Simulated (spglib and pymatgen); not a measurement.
**NaCoF3: one structure**

The cell below is in an arbitrary setting: basis, origin, orientation and order of atoms are not standard.

```xyz
10
Lattice="6.6596 -3.7321 -4.8848 -0.0697 0.2992 5.1722 -1.3350 -2.6263 -0.7611" Properties=species:S:1:pos:R:3 pbc="T T T"
Co    -0.6807    -1.9341     1.5114
Co     2.6143    -3.6506     1.6551
F      4.2160    -4.9668    -2.6949
F      3.8769    -2.2814     0.7984
F      2.7563    -2.6927    -1.8992
F      0.1959    -1.0960     3.1644
F      1.0822    -2.6336     0.8329
F      6.4373    -3.8781    -4.2652
Na     0.6638    -3.6041    -1.1666
Na     4.6344    -3.9962    -0.6953
```

**Question.** Find the space group, the conventional cell and the occupied Wyckoff positions.

**Answer.** Orthorhombic, point group mmm, Pearson symbol oS20; the primitive cell holds 10 atoms. Sites, in one of the equivalent choices of origin:

Space group Cmcm (No. 63); a = 3.043 Å, b = 9.906 Å, c = 7.436 Å, α = β = γ = 90.00°

| atom | site | symmetry | x | y | z |
|---|---|---|---|---|---|
| Na | 4c | m2m | 0.0000 | 0.7472 | 0.2500 |
| Co | 4a | 2/m.. | 0.0000 | 0.0000 | 0.0000 |
| F | 4c | m2m | 0.0000 | 0.0783 | 0.2500 |
| F | 8f | m.. | 0.0000 | 0.3691 | 0.0610 |

Coordinates from mp-1078336 of the Materials Project (computed, not measured). (spglib and pymatgen; tolerance 0.01 Å.)
